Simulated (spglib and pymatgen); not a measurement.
Simulated powder pattern, Co Kα, λ = 1.79026 Å (kinematic, ideal powder, no thermal factors, no anomalous dispersion; the 14 strongest lines at most, above 1 %, up to 2θ = 90°):

```json
[
 {"2θ (°)": "20.54", "I/Imax (%)": "27"},
 {"2θ (°)": "23.76", "I/Imax (%)": "27"},
 {"2θ (°)": "33.84", "I/Imax (%)": "100"},
 {"2θ (°)": "39.91", "I/Imax (%)": "3.2"},
 {"2θ (°)": "41.77", "I/Imax (%)": "8.2"},
 {"2θ (°)": "48.62", "I/Imax (%)": "60"},
 {"2θ (°)": "54.80", "I/Imax (%)": "7.7"},
 {"2θ (°)": "60.55", "I/Imax (%)": "31"},
 {"2θ (°)": "64.65", "I/Imax (%)": "7.6"},
 {"2θ (°)": "71.20", "I/Imax (%)": "31"},
 {"2θ (°)": "75.01", "I/Imax (%)": "4.2"},
 {"2θ (°)": "76.26", "I/Imax (%)": "3.5"},
 {"2θ (°)": "81.21", "I/Imax (%)": "19"}
]
```

**Question.** To which candidate does the pattern belong?
A) KCrF3, P4/mmm (No. 123), a = b = 4.0936 Å, c = 4.6006 Å, α = β = γ = 90.00°
B) KCdF3, Pm-3m (No. 221), a = b = c = 4.3821 Å, α = β = γ = 90.00°
C) Rb3GaF6, Fm-3m (No. 225), a = b = c = 8.9963 Å, α = β = γ = 90.00°
D) K3GaF6, Fm-3m (No. 225), a = b = c = 8.6981 Å, α = β = γ = 90.00°

**Answer.** D, K3GaF6, Fm-3m (No. 225), a = b = c = 8.6981 Å, α = β = γ = 90.00°

Other candidates: Rb3GaF6, DFT-relaxed, Materials Project mp-1113627; KCrF3, DFT-relaxed, Materials Project mp-566131; KCdF3, DFT-relaxed, Materials Project mp-10175.

The structure is the DFT-relaxed one (GGA, GGA+U or r2SCAN) of Materials Project entry mp-1111080. By spglib and pymatgen, symprec 0.01 Å.
